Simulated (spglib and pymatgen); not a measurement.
Space group P4/nmm, origin choice 1 (No. 129); a = b = 4.1559 Å, c = 9.5506 Å, α = β = γ = 90.00°

```
atom  site  symmetry       x       y       z
----  ----  --------  ------  ------  ------
Nd      2c       4mm  0.0000  0.5000  0.2576
P       2b      -4m2  0.5000  0.5000  0.5000
P       2c       4mm  0.5000  0.0000  0.1384
Rh      2a      -4m2  0.0000  0.0000  0.0000
Rh      2c       4mm  0.5000  0.0000  0.3888
```

### Question
List all atoms of the conventional cell.

### Answer
10 atoms, in fractional coordinates:

| atom | x | y | z |
|---|---|---|---|
| Nd | 0.0000 | 0.5000 | 0.2576 |
| Nd | 0.5000 | 0.0000 | 0.7424 |
| P | 0.0000 | 0.0000 | 0.5000 |
| P | 0.5000 | 0.5000 | 0.5000 |
| P | 0.0000 | 0.5000 | 0.8616 |
| P | 0.5000 | 0.0000 | 0.1384 |
| Rh | 0.0000 | 0.0000 | 0.0000 |
| Rh | 0.5000 | 0.5000 | 0.0000 |
| Rh | 0.0000 | 0.5000 | 0.6112 |
| Rh | 0.5000 | 0.0000 | 0.3888 |

The structure is the DFT-relaxed one (GGA, GGA+U or r2SCAN) of Materials Project entry mp-1079311. Analysis: spglib and pymatgen, 0.01 Å.
